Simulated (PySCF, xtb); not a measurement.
Al(F)2(NMe2) (C2H6AlF2N), SMILES C[N](C)[Al]([F])[F]. Other conformers were not sampled.

Harmonic wavenumbers (cm⁻¹) from GFN2-xTB in xtb at its own minimum, in rising order: 76, 104, 158, 178, 241, 257, 265, 280, 333, 559, 777, 860, 999, 1046, 1093, 1117, 1186, 1262, 1407, 1414, 1467, 1472, 1491, 1498, 2909, 2910, 2932, 2937, 3008, 3008.

Question: What does PBE-D3(BJ)/def2-SVP (PySCF 2.14.0) give at its own minimum? (Estimate from the structure and the level; the computed values follow.)

Answer: 78, 101, 166, 212, 238, 247, 281, 301, 339, 585, 818, 933, 1008, 1054, 1075, 1127, 1206, 1276, 1379, 1402, 1404, 1408, 1428, 1453, 2896, 2901, 2946, 2956, 3050, 3050. Paired by order, the mean absolute difference is 25 cm⁻¹ and the zero-point energies are 53.2 and 53.3 kcal/mol.
